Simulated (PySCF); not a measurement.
Gas-phase reaction: 2 SiH₃ + C₃H₆ (cyclic) → 2 H₂CSiH₂ + CH₄

Method: PySCF energies plus ideal-gas RRHO corrections (1 bar). † marks an energy on the PBE0/def2-TZVP geometry and frequencies; other levels use their own. MP2 and CCSD(T) freeze the core. 6-31G* has spherical d functions here. Open shells (unrestricted): SiH₃ (multiplicity 2); the rest are closed-shell singlets. B3LYP is the form with VWN-RPA correlation. H₂CSiH₂: computed as isolated molecules; such fragments, hydroxides, amides, oligomers or adducts are transient or little studied in the gas. MP2 isn't extrapolated to the basis-set limit; its ΔH°(298 K) is -80.7 kJ in def2-SVP and -119.0 kJ in def2-TZVPP. CCSD(T) isn't extrapolated to the basis-set limit; its ΔH°(298 K) is -95.6 kJ in def2-SVP and -127.8 kJ in def2-TZVPP. The harmonic model lacks anharmonicity and excited electronic states, which grow with temperature; levels with a mode under 35 cm⁻¹ are left out.

ΔH° and ΔS° at 298 K: B3LYP/def2-TZVP† -127 kJ, 5 J/K; BLYP/def2-TZVP† -148 kJ, 5 J/K; CCSD(T)/def2-SVP† -96 kJ, 5 J/K; HF/6-31G* 9 kJ, 4 J/K; MP2/def2-TZVPP† -119 kJ, 5 J/K.

### Question
With the heat capacities included, give log10 K (1 bar) at 600, 800, 1200, 1600, 2000 K from B3LYP/def2-TZVP†, BLYP/def2-TZVP†, CCSD(T)/def2-SVP†, HF/6-31G*, MP2/def2-TZVPP†.

### Answer
| T (K) | B3LYP/def2-TZVP† | BLYP/def2-TZVP† | CCSD(T)/def2-SVP† | HF/6-31G* | MP2/def2-TZVPP† |
|---|---|---|---|---|---|
| 600 | 11.4 | 13.3 | 8.7 | -0.4 | 10.8 |
| 800 | 8.8 | 10.1 | 6.7 | -0.2 | 8.2 |
| 1200 | 6.1 | 7.0 | 4.7 | 0.1 | 5.7 |
| 1600 | 4.7 | 5.4 | 3.7 | 0.2 | 4.4 |
| 2000 | 3.9 | 4.4 | 3.1 | 0.3 | 3.7 |
